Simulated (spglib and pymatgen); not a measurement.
**RbSnBr3: a form to analyse**

This cell was written in a non-standard basis with a shifted origin.

```yaml
crystal:
  lattice:
    - [-17.14945, 1.52922, -0.84019]
    - [0.74242, -3.46198, 2.80047]
    - [-16.97870, 7.42084, 6.39785]
  atoms:
    - { symbol: Br, position: [0.98857, 0.64346, 0.42356] }
    - { symbol: Br, position: [0.92813, 0.30553, 0.14607] }
    - { symbol: Br, position: [0.59565, 0.64346, 0.31648] }
    - { symbol: Br, position: [0.25147, 0.07677, 0.09397] }
    - { symbol: Br, position: [0.98023, 0.30553, 0.59397] }
    - { symbol: Br, position: [0.41825, 0.94147, 0.29189] }
    - { symbol: Br, position: [0.19937, 0.07677, 0.64607] }
    - { symbol: Br, position: [0.76135, 0.44083, 0.94815] }
    - { symbol: Br, position: [0.76199, 0.94147, 0.44815] }
    - { symbol: Br, position: [0.19103, 0.73884, 0.81648] }
    - { symbol: Br, position: [0.41761, 0.44083, 0.79189] }
    - { symbol: Br, position: [0.58395, 0.73884, 0.92356] }
    - { symbol: Rb, position: [0.65839, 0.10566, 0.71594] }
    - { symbol: Rb, position: [0.52121, 0.27664, 0.52410] }
    - { symbol: Rb, position: [0.85023, 0.10566, 0.02410] }
    - { symbol: Rb, position: [0.32937, 0.27664, 0.21594] }
    - { symbol: Sn, position: [0.30294, 0.50719, 0.47292] }
    - { symbol: Sn, position: [0.00874, 0.50719, 0.26712] }
    - { symbol: Sn, position: [0.87666, 0.87511, 0.76712] }
    - { symbol: Sn, position: [0.17086, 0.87511, 0.97292] }
```

### Question
Find the space group, the conventional cell and the occupied Wyckoff positions.

### Answer
Orthorhombic, point group mmm, Pearson symbol oP20; the primitive cell holds 20 atoms. Sites, in one of the equivalent choices of origin:

Space group Pnma (No. 62); a = 9.3343 Å, b = 4.5143 Å, c = 16.6364 Å, α = β = γ = 90.00°

```tsv
atom	site	symmetry	x	y	z
Rb	4c	.m.	0.4041	0.2500	0.1645
Sn	4c	.m.	0.1471	0.2500	0.9340
Br	4c	.m.	0.1719	0.2500	0.4997
Br	4c	.m.	0.0261	0.2500	0.1356
Br	4c	.m.	0.1965	0.7500	0.2977
```

Structure: Materials Project mp-998778, relaxed with DFT. Analysis: spglib and pymatgen, 0.01 Å.
